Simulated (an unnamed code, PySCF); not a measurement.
Energy landscape of H2N (cation, charge +1), singlet (an excited state: the ground state is a triplet): symmetric bend, bond length relaxed. Scanned: H-N-H angle. Other coordinates (N-H bond length) were minimised at B3LYP/def2-TZVP.

Levels of theory: MRCISD+Q/aug-cc-pVDZ = FIC MRCISD+Q on CASSCF(6,6)/aug-cc-pVDZ, frozen core in the unnamed code; RHF/6-31G* = PySCF with restricted Hartree-Fock/6-31G*, spherical d; RHF/def2-SVP (PySCF); FCI/aug-cc-pVDZ = full CI/aug-cc-pVDZ, frozen core (unnamed code).

Energies relative to the lowest point of each profile, in kJ/mol:

```tsv
a / °	MRCISD+Q/aug-cc-pVDZ	RHF/6-31G*	RHF
173.20	66.9	0.0	0.0
162.24	65.2	15.3	15.1
154.17	61.3	35.3	34.8
140.29	43.6	87.3	86.2
131.04	26.3	134.7	133.0
123.26	13.1	182.8	180.4
117.62	5.8	222.7	219.7
108.60	0.0	295.9	291.3
99.30	3.1	384.5	377.7
90.18	16.5	486.1	475.8
83.13	34.7	575.8	562.0
60	146.7	958.8	926.1
```

### Question
Estimate the FCI/aug-cc-pVDZ values at these points.

### Answer
173.20: 69.6; 162.24: 66.4; 154.17: 60.0; 140.29: 39.9; 131.04: 23.7; 123.26: 11.7; 117.62: 5.1; 108.60: 0.0; 99.30: 3.5; 90.18: 17.2; 83.13: 35.5; 60: 147.3 (kJ/mol).

The scan ran from 180.0 to 60.0; beyond the range shown the relaxed coordinates jump or full CI changes its symmetry label.
